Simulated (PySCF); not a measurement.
Series Al-XY, Y = fluoro, computed as singlets and as triplets. Isolated molecules, 0 K electronic values unless said otherwise. One relaxed conformer stands for each flexible species; it need not be the lowest. Strings in code marks are SMILES.

Method: PySCF with PBE0-D3(BJ)/def2-TZVPD. 

| species | HOMO (eV) |
|---|---|
| X = chloro, multiplicity 1 (`[Al-]([F])[Cl]` (lower singlet)) | -0.67 |
| X = hydroxy, multiplicity 1 (`[OH][Al-][F]` (lower singlet; H–O–Al–F torsion 0°)) | -0.11 |
| X = silyl, multiplicity 1 (`[F][Al-][SiH3]` (lower singlet)) | [?] |
| X = cyano, multiplicity 1 (`[C](#N)[Al-][F]` (lower singlet)) | -0.79 |
| X = mercapto, multiplicity 1 (`[F][Al-][SH]` (lower singlet; F–Al–S–H torsion 0°)) | -0.48 |
| X = formyl, multiplicity 1 (`O=[CH][Al-][F]` (lower singlet; O–C–Al–F torsion 115°)) | -0.07 |
| X = isocyano, multiplicity 1 (`[F][Al-][N+]#[C-]` (lower singlet)) | -0.84 |

Q: Complete the blanks.

A: 
- X = silyl, multiplicity 1 (`[F][Al-][SiH3]` (lower singlet)), HOMO (eV): -0.27
